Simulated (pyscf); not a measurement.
Thermochemistry of product channels of Na• + silane (SiH₄) on the doublet surface, in eV, from ωB97M-D3(BJ)/def2-TZVP energies (ideal gas, 1 atm, RRHO with modes under 100 cm⁻¹ raised to 100, one conformer, R ln 2 for chiral ones without a mode under 150 cm⁻¹). Structures and frequencies: ωB97X-D3(BJ)/def2-SVP in PySCF.

```json
[
 {"products": "NaH + silyl (SiH₃•)", "ΔE": "+2.15", "ΔH(298 K)": "+1.98", "ΔG(298 K)": "+1.83", "ΔG(1200 K)": "…"},
 {"products": "Na–SiH₂• + hydrogen (H₂)", "ΔE": "…", "ΔH(298 K)": "+1.23", "ΔG(298 K)": "+1.07", "ΔG(1200 K)": "+0.50"}
]
```

### Question
Complete the blanks.

### Answer

- NaH + silyl (SiH₃•), ΔG(1200 K): +1.37
- Na–SiH₂• + hydrogen (H₂), ΔE: +1.38

These are energies of the channels, which say nothing of barriers.
